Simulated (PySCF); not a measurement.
CH₄Cl₂FNSi. Atoms are numbered in the order given.

```xyz
10

N     -1.3724    -1.1690    -0.7190
Si    -0.1819    -0.0797    -0.1750
Cl     0.0291     1.6483    -1.3288
Cl    -0.7218     0.4945     1.7335
C      1.5405    -0.8488    -0.2038
F      1.5772    -2.0116     0.5464
H     -2.3412    -1.0645    -0.4358
H     -1.2780    -1.6654    -1.5993
H      1.8318    -1.0739    -1.2473
H      2.2787    -0.1278     0.1904
```

Geometry: B3LYP-D3(BJ)/def2-SVP. This is a generated structure with no PubChem entry under its InChIKey; it may be hypothetical. Other conformers were not sampled.

All values below come from PySCF 2.14.0 with B3LYP-D3(BJ)/def2-SVP.

Frequencies are harmonic and unscaled.

```tsv
mode	ν (cm⁻¹)	IR (km/mol)	moving atoms (share of kinetic energy)
1	65	3.2	F 44 %, Cl 23 %, H 17 %, N 11 %
2	111	7.3	Cl 34 %, F 28 %, H 17 %, N 14 %
3	129	8.6	H 36 %, Cl 26 %, C 19 %, F 14 %
4	199	2.0	H 35 %, N 24 %, Cl 15 %, C 12 %, Si 8 %
5	207	0.1	Cl 45 %, H 31 %, Si 9 %
6	223	14.2	H 25 %, Cl 24 %, N 17 %, Si 15 %, F 11 %, C 8 %
7	268	10.0	H 37 %, N 26 %, Cl 21 %
8	336	154.6	H 67 %, N 28 %
9	348	18.1	Cl 34 %, F 24 %, N 12 %, Si 12 %, C 11 %
10	495	55.7	Cl 43 %, Si 28 %, C 13 %
11	581	204.8	Si 66 %, Cl 28 %
12	698	12.6	C 38 %, H 33 %, Si 21 %
13	746	8.6	H 62 %, C 23 %, N 9 %
14	852	107.6	H 60 %, Si 16 %, N 13 %, C 10 %
15	920	123.5	Si 42 %, N 41 %, H 13 %
16	1082	80.4	C 50 %, F 40 %, H 9 %
17	1238	4.8	H 91 %
18	1319	3.3	H 73 %, C 26 %
19	1448	5.7	H 93 %
20	1528	64.6	H 89 %, N 11 %
21	3017	15.0	H 95 %
22	3077	12.5	H 90 %, C 10 %
23	3577	51.0	H 96 %
24	3675	47.1	H 91 %, N 9 %
```
